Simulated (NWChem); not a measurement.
System: C3H4S2; SMILES C=C1SCS1

```xyz
9

C      0.0000     0.0000    -2.1745
C      0.0000     0.0000    -0.8417
S      0.0000     1.3447     0.3130
C      0.0000     0.0000     1.5487
S      0.0000    -1.3447     0.3130
H      0.0000     0.9382    -2.7332
H      0.0000    -0.9382    -2.7332
H      0.9021     0.0000     2.1773
H     -0.9021     0.0000     2.1773
```
Atoms are numbered in this order, from 1.

Program: NWChem. All runs use the structure optimised with PBE0/def2-SVP. Level: PBE0/def2-SVP with SMD (1 M gas to 1 M solution), gas-phase geometry.

```
solvent             dielectric constant  solvation free energy (kcal/mol)  cavity-dispersion-structure term (kcal/mol)  dipole in solution (D)
------------------  -------------------  --------------------------------  -------------------------------------------  ----------------------
water                              78.4                              -1.5                                          2.6                    1.65
benzene                            2.27                              -4.5                                         -2.3                    1.38
1-octanol                          9.86                              -4.4                                         -0.7                    1.58
ethyl acetate                      5.99                              -4.8                                         -1.4                    1.54
ethanol                            24.9                              -4.9                                         -0.9                    1.63
acetonitrile                       35.7                              -5.0                                         -1.0                    1.64
dimethyl sulfoxide                 46.8                              -3.8                                          0.3                    1.64
```
